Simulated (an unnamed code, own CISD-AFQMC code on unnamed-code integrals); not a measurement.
H3NSi, SMILES `N[SiH]` (lower singlet) (charge 0, multiplicity 1). This singlet lies 1.81 eV below the relaxed triplet at the level composite: frozen-core CCSD(T) with HF/cc-pVQZ and the correlation energy extrapolated as X^-3 from cc-pVTZ and cc-pVQZ, plus CCSDT(Q) minus CCSD(T) in cc-pVDZ // PBE0-D3(BJ)/def2-TZVP (unnamed code).

Z-matrix (Å, degrees):
```
N
H 1 1.0079
H 1 1.0082 2 112.05
Si 1 1.7068 2 126.26 3 -179.99
H 4 1.5321 1 94.08 2 -0.04
```
Charge 0, spin multiplicity 1.

Frozen-core correlation energies in cc-pVDZ at a geometry from PBE0-D3(BJ)/def2-TZVP, on an HF energy of -345.10956 Ha (<S^2> = 0.00). Wave-function levels are from the unnamed code, the walk from an own CISD-AFQMC code on the unnamed code integrals (time step 0.005/Ha, trial state from CCSD amplitudes, largest double 0.08).

| level | correlation energy (mHa) |
|---|---|
| MP2 | -261.0 |
| CCSD | -290.9 |
| CCSD(T) | -299.0 |
| CCSDT(Q) | -300.5 |

Q: What correlation energy does phaseless AFQMC give, and where does it lie among these levels?

A: -299.9 ± 0.4 mHa (one standard error). AFQMC minus each level: MP2 -38.9 mHa, CCSD -9.1 mHa, CCSD(T) -1.0 mHa, CCSDT(Q) +0.5 mHa.
